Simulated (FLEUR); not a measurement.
A self-consistent single point of Li3LaSb2 (P-3m1, 6 atoms in the cell) with FLEUR

Level of theory: LDA (Perdew-Zunger), all-electron FLAPW (FLEUR), scalar-relativistic valence in FLEUR.

Input as run:

Input of the input generator:

```
scf Li3LaSb2
&input film=f /
1.0000000000 -0.0000000597 0.0000000000
-0.4999999483 0.8660254336 0.0000000000
0.0000000000 0.0000000000 1.6114602764
8.9213009158
1.0 1.0 1.0

6
3 0.0000000000 0.0000000000 0.5000000000
3 0.6666666667 0.3333333333 0.3570600000
3 0.3333333333 0.6666666667 0.6429400000
57 0.0000000000 0.0000000000 -0.0000000000
51 0.3333333333 0.6666666667 0.2586400000
51 0.6666666667 0.3333333333 0.7413600000

&comp jspins=1 /
&exco xctyp='pz' /
&kpt div1=4 div2=4 div3=3 gamma=t /
&end /
```

```xml
<?xml version="1.0" encoding="UTF-8" standalone="no"?>
<fleurInput fleurInputVersion="0.39">
   <comment>
      scf Li3LaSb2                                                                                        
   </comment>
   <calculationSetup>
      <cutoffs Kmax="4.6" Gmax="16.1" GmaxXC="16.1" numbands="0"/>
      <scfLoop itmax="60" minDistance="0.00001" maxIterBroyd="15" imix="Anderson" alpha="0.05" precondParam="0.0" spinf="2.0"/>
      <coreElectrons ctail="T" frcor="F" kcrel="0" coretail_lmax="0"/>
      <xcFunctional name="pz" relativisticCorrections="F"/>
      <magnetism jspins="1"/>
      <soc l_soc="F" theta="0.0" phi="0.0" spav="F"/>
      <expertModes spex="0" secvar="F"/>
      <geometryOptimization l_f="T" forcealpha="1.0" forcemix="BFGS" epsdisp="0.00001" epsforce="0.00001"/>
      <ldaU l_linMix="F" mixParam="0.05" spinf="1.0"/>
   </calculationSetup>
   <cell>
      <bzIntegration valenceElectrons="44.0" mode="hist" fermiSmearingEnergy="0.00183747">
         <kPointListSelection listName="default-1"/>
         <!-- k-points included here -->
         <xi:include xmlns:xi="http://www.w3.org/2001/XInclude" href="kpts.xml"> </xi:include>
      </bzIntegration>
      <!-- symmetry operations included here -->
      <xi:include xmlns:xi="http://www.w3.org/2001/XInclude" href="sym.xml"> </xi:include>
      <bulkLattice scale="1.0">
         <bravaisMatrix>
            <row-1>    8.9213009157999998    -0.0000005326016647     0.0000000000000000</row-1>
            <row-2>   -4.4606499966687423     7.7260734938817714     0.0000000000000000</row-2>
            <row-3>    0.0000000000000000     0.0000000000000000    14.3763220396226394</row-3>
         </bravaisMatrix>
      </bulkLattice>
   </cell>
   <atomSpecies>
      <species name="Lithium (Li)" element="Li" atomicNumber="3">
         <mtSphere radius="1.76" gridPoints="621" logIncrement="0.016"/>
         <atomicCutoffs lmax="8" lnonsphr="6"/>
         <electronConfig flipSpins="F">
            <coreConfig>(1s1/2)</coreConfig>
            <valenceConfig>(2s1/2)</valenceConfig>
            <stateOccupation state="(2s1/2)" spinUp="0.5" spinDown="0.5"/>
         </electronConfig>
         <energyParameters s="2" p="2" d="3" f="4"/>
      </species>
      <species name="Lanthanum (La)" element="La" atomicNumber="57">
         <mtSphere radius="2.63" gridPoints="925" logIncrement="0.014"/>
         <atomicCutoffs lmax="10" lnonsphr="8"/>
         <electronConfig flipSpins="F">
            <coreConfig>(1s1/2) (2s1/2) (2p1/2) (2p3/2) (3s1/2) (3p1/2) (3p3/2) (4s1/2) (3d3/2) (3d5/2) (4p1/2) (4p3/2) (4d3/2) (4d5/2)</coreConfig>
            <valenceConfig>(5s1/2) (5p1/2) (5p3/2) (6s1/2) (5d3/2) (5d5/2)</valenceConfig>
            <stateOccupation state="(5d3/2)" spinUp="0.2" spinDown="0.2"/>
            <stateOccupation state="(5d5/2)" spinUp="0.3" spinDown="0.3"/>
         </electronConfig>
         <energyParameters s="6" p="6" d="5" f="4"/>
         <lo type="SCLO" l="0" n="5" eDeriv="0"/>
         <lo type="SCLO" l="1" n="5" eDeriv="0"/>
      </species>
      <species name="Antimony (Sb)" element="Sb" atomicNumber="51">
         <mtSphere radius="2.63" gridPoints="925" logIncrement="0.014"/>
         <atomicCutoffs lmax="10" lnonsphr="8"/>
         <electronConfig flipSpins="F">
            <coreConfig>(1s1/2) (2s1/2) (2p1/2) (2p3/2) (3s1/2) (3p1/2) (3p3/2) (4s1/2) (3d3/2) (3d5/2) (4p1/2) (4p3/2)</coreConfig>
            <valenceConfig>(5s1/2) (4d3/2) (4d5/2) (5p1/2) (5p3/2)</valenceConfig>
            <stateOccupation state="(5p1/2)" spinUp="0.5" spinDown="0.5"/>
            <stateOccupation state="(5p3/2)" spinUp="1.0" spinDown="1.0"/>
         </electronConfig>
         <energyParameters s="5" p="5" d="5" f="4"/>
         <lo type="SCLO" l="2" n="4" eDeriv="0"/>
      </species>
   </atomSpecies>
   <atomGroups>
      <atomGroup species="Lithium (Li)">
         <relPos label="                   1">.0000000000 .0000000000 1.000/2.000</relPos>
         <force calculate="T" relaxXYZ="TTT"/>
      </atomGroup>
      <atomGroup species="Lithium (Li)">
         <relPos label="                   2">-1.000/3.000 1.000/3.000 .3570600000</relPos>
         <relPos label="                   3">1.000/3.000 -1.000/3.000 -.3570600000</relPos>
         <force calculate="T" relaxXYZ="TTT"/>
      </atomGroup>
      <atomGroup species="Lanthanum (La)">
         <relPos label="                   4">.0000000000 .0000000000 .0000000000</relPos>
         <force calculate="T" relaxXYZ="TTT"/>
      </atomGroup>
      <atomGroup species="Antimony (Sb)">
         <relPos label="                   5">1.000/3.000 -1.000/3.000 .2586400000</relPos>
         <relPos label="                   6">-1.000/3.000 1.000/3.000 -.2586400000</relPos>
         <force calculate="T" relaxXYZ="TTT"/>
      </atomGroup>
   </atomGroups>
   <output dos="F" band="F" slice="F">
      <checks vchk="F" cdinf="F"/>
      <bandDOS minEnergy="-.5*Htr" maxEnergy="0.5*Htr" sigma="0.015" storeEVData="T"/>
      <vacuumDOS vacdos="F" integ="F" star="F" nstars="0" locx1="0.0" locy1="0.0" locx2="0.0" locy2="0.0" nstm="0" tworkf="0.0"/>
      <unfoldingBand unfoldBand="F" supercellX="1" supercellY="1" supercellZ="1"/>
      <plotting iplot="0" polar="F">
         <plot TwoD="T" vec1="  1.0  0.0  0.0" vec2="  0.0  1.0  0.0" vec3="  0.0  0.0  1.0" zero="  0.0  0.0  0.0" file="plot"/>
      </plotting>
      <chargeDensitySlicing numkpt="0" minEigenval="0.0" maxEigenval="0.0" nnne="0" pallst="F"/>
      <specialOutput eonly="F"/>
      <magneticCircularDichroism mcd="F" energyLo="-10.0" energyUp="0.0"/>
   </output>
  <!-- We include the file relax.xml here to enable relaxations (see documentation) -->
  <xi:include xmlns:xi="http://www.w3.org/2001/XInclude" href="relax.xml"> <xi:fallback/> </xi:include>
</fleurInput>
```

Log, with long lists cut:

```
      Welcome to FLEUR        (www.flapw.de)
      MaX-Release 8.1          (www.max-centre.eu)

 ========== k-point set info ==========
 Selected k-point list: default-1
 k-point list type: mesh
 4 x 4 x 3
 Number of k points: 9

 ------------Calculation Setup---------------------------
           1           3           9
 Number of basis functions:         1713
 Iteration:     1   Distance:       3.68579378 me/bohr^3
 Iteration:     2   Distance:       3.40963097 me/bohr^3
 Iteration:     3   Distance:       2.41994606 me/bohr^3
 Iteration:     4   Distance:       2.07485164 me/bohr^3
 Iteration:     5   Distance:       0.76993646 me/bohr^3
 Iteration:     6   Distance:       0.51810645 me/bohr^3
   [... 8 lines left out ...]
 Iteration:    15   Distance:       0.00004775 me/bohr^3
 Iteration:    16   Distance:       0.00004438 me/bohr^3
 Iteration:    17   Distance:       0.00002427 me/bohr^3
 Iteration:    18   Distance:       0.00001530 me/bohr^3
 Iteration:    19   Distance:       0.00000375 me/bohr^3
 Reset of history

 Run finished successfully
 Stop message:
   Structural relaxation: new displacements generated

[file out, last iteration]
             iter=     20
          p o t e n t i a l   g e n e r a t o r
[...]
          integral of pseudo charge density inside the slab=        0.000000   0.000000
     coulomb potential in the interstitial region:
          density-coulomb potential integrals
          total density-coulomb potenti   -35164.3235808227
          density-effective potential integrals for spin  1
          total density-effective poten   -3.5871735134E+04
          charge density-energy density integrals
          total charge density-energy d   -5.3339255114E+02
 Updated energy parameters for spin:           1
  Atom    1 2s branch from -1.41 to  3.26 htr. ; e_l =  0.2405
  Atom    1 2p branch from -9.99 to  2.21 htr. ; e_l =  0.3248
  Atom    1 3d branch from -9.99 to  4.65 htr. ; e_l =  0.5183
  Atom    1 4f branch from -9.99 to  7.31 htr. ; e_l =  0.6785
  Atom    2 2s branch from -1.38 to  3.28 htr. ; e_l =  0.2421
  Atom    2 2p branch from -9.99 to  2.24 htr. ; e_l =  0.3265
  Atom    2 3d branch from -9.99 to  4.67 htr. ; e_l =  0.5188
  Atom    2 4f branch from -9.99 to  7.33 htr. ; e_l =  0.6789
  Atom    3 6s branch from -0.86 to  2.93 htr. ; e_l =  0.0865
  Atom    3 6p branch from -0.11 to  3.69 htr. ; e_l =  0.1937
  Atom    3 5d branch from -3.36 to  1.07 htr. ; e_l =  0.1745
  Atom    3 4f branch from -9.99 to  0.34 htr. ; e_l =  0.2615
  Atom    3 5s branch from -9.31 to -0.86 htr. ; e_l(l -1.0074
  Atom    3 5p branch from -6.88 to -0.11 htr. ; e_l(l -0.4186
  Atom    4 5s branch from -5.03 to  0.48 htr. ; e_l = -0.1154
  Atom    4 5p branch from -3.30 to  1.11 htr. ; e_l =  0.1380
  Atom    4 5d branch from -0.79 to  2.23 htr. ; e_l =  0.3595
  Atom    4 4f branch from -9.99 to  1.66 htr. ; e_l =  0.5117
  Atom    4 4d branch from-18.52 to -0.79 htr. ; e_l(l -0.8069
[...]
 fermi energy and band-weighting factors:
at   0.00000   0.00000   0.00000   k-weight:    0.020833
   34 eigenvalues :
   -1.004216   -0.809732   -0.809732   -0.809703   -0.809703   -0.809537   -0.809508   -0.809126
   -0.809126   -0.809122   -0.809122   -0.405344   -0.399826   -0.399826   -0.127590   -0.094692
    0.082341    0.159743    0.159743    0.204635    0.204635    0.208806    0.255429    0.261789
    0.265270    0.265270    0.265632    0.265632    0.272370    0.281638    0.281638    0.281765
    0.298814    0.305800
   [... 2 blocks of this kind left out ...]

[...]
FERMIE:
          first approx. to ef    (T=0)  :   0.208806 htr   (energy of the highest occ. eigenvalue)
          number of occ. states  (T=0)  :        198
          first approx. to seigv (T=0)  : -19.315887 htr
          sum of weights of occ. states :  22.000000
          sum of semicore charge        :   0.000000 e
FERHIS:  Fermi-Energy by histogram:
          bandgap                     :   0.014822 htr
          charge neutrality (T=0)     :   0.000000    (zero if the highest occ. eigenvalue is "entirely" occupied)
     EF_NEWTON:  Adjust Fermi-Energy by Newton-Method.
               Number of iterations needed  :   4
               The error in the weight is   :  0.53976E-10
               The error in ef is           : -0.51625E-10 htr
     -->  new fermi energy            :   0.214706 htr
          valence charge              :  44.000000 e
          actual charge blw ef-8kt    :  43.875000 e
          actual charge blw ef+8kt    :  44.000000 e
          number of occ. states       :       200
          sum of the valence weights  :   22.000000
          entropy         :   0.020665 *kb htr/K =   0.00000 htr/K
          sum of val. single particle energies:       -19.3158564264 htr
 Direct bandgap for spin            1 :    4.3515278752658593E-002  Htr
 at k-point            7  with k-vector    0.0000000000000000       0.50000000000000000       0.33333333333333331
          valence density: spin= 1
[...]
     l-like charge
     atom     s        p        d        f        total
 -->  1    0.03741  0.06198  0.00312  0.00017    0.10270
 -->  2    0.04963  0.09301  0.00495  0.00034    0.14797
 -->  3    1.98943  5.45239  0.51542  0.14324    8.10157
 -->  4    1.35285  1.90944  9.96483  0.00291   13.23057
          total charge for spin  1=   44.000000
          interst. charge =       9.038671
          mt charge=              0.102697    0.147968    8.101566   13.230565
          total charge  =   44.000000
          z=  3.     r(1)=  0.865588E-04     dx= 0.016000     m.t.index= 621
               n    l     j    energy       weight
               1.   0.   0.5   -1.4746      2.0000
          atom type    1  (spin 1)
          kinetic energy=  0.700088763856E+01     sum of the eigenvalues= -0.294913017891E+01
          0.01925273  electrons lost from core.
   [... 3 blocks of this kind left out ...]

          total charge for spin  1=  168.000000
          interst. charge =       9.099822
          mt charge=              2.083441    2.127951   54.101010   49.229913
          total charge  =  168.000000
          zc=   168.000000     qfix=    1.000000
     t o t a l  e n e r g y
          sum of eigenvalues =            -13096.8277848902
          density-coulomb potential int   -35164.3235808227
          density-effective potential i   -35871.7351336650
          charge density-ex.-corr.energ     -533.3925511435
          el.-nucl. inter. diff. m.t.          8.0715861618
          Madelung term for atom type:        -0.9769865579
          el.-nucl. inter. diff. m.t.         16.2516057219
          Madelung term for atom type:        -1.9442881553
          el.-nucl. inter. diff. m.t.      10311.7883756445
          Madelung term for atom type:       -32.9785630306
          el.-nucl. inter. diff. m.t.      15712.4496875115
          Madelung term for atom type:       -44.9438952768
 ---->    total energy=                   -21470.0519808403 htr
 ---->    (input%tkb*entropy) TS=              0.0000379717 htr
 ---->    free energy=                    -21470.0520188120 htr
      extrapolation for T->0
 ---->    total electron energy=          -21470.0519998262 htr
 ***** TOTAL FORCES ON ATOMS *****
 TOTAL FORCE FOR ATOM TYPE=  1  X=  0.000   Y=  0.000   Z=  7.188
                       FX_TOT= 0.000000 FY_TOT= 0.000000 FZ_TOT= 0.000000
 TOTAL FORCE FOR ATOM TYPE=  2  X= -4.461   Y=  2.575   Z=  5.133
                       FX_TOT= 0.000000 FY_TOT= 0.000000 FZ_TOT=-0.000531
 TOTAL FORCE FOR ATOM TYPE=  3  X=  0.000   Y=  0.000   Z=  0.000
                       FX_TOT= 0.000000 FY_TOT= 0.000000 FZ_TOT= 0.000000
 TOTAL FORCE FOR ATOM TYPE=  4  X=  4.461   Y= -2.575   Z=  3.718
                       FX_TOT= 0.000000 FY_TOT= 0.000000 FZ_TOT=-0.004234
```

The run converged in 19 iterations. FLEUR gives forces in its relaxation mode, with a further iteration, so its stop message speaks of a relaxation.

The starting cell comes from a database of computed structures (which also holds hypothetical and non-ambient phases and stackings), without a prior relaxation at this level. Its lattice was rescaled by a random factor within 2.5 % of one. Spin-orbit coupling is off. Values depend on the basis (sphere radii, cutoffs, local orbitals), which need not be converged.

Cost on one core of a shared machine: roughly 6 min.
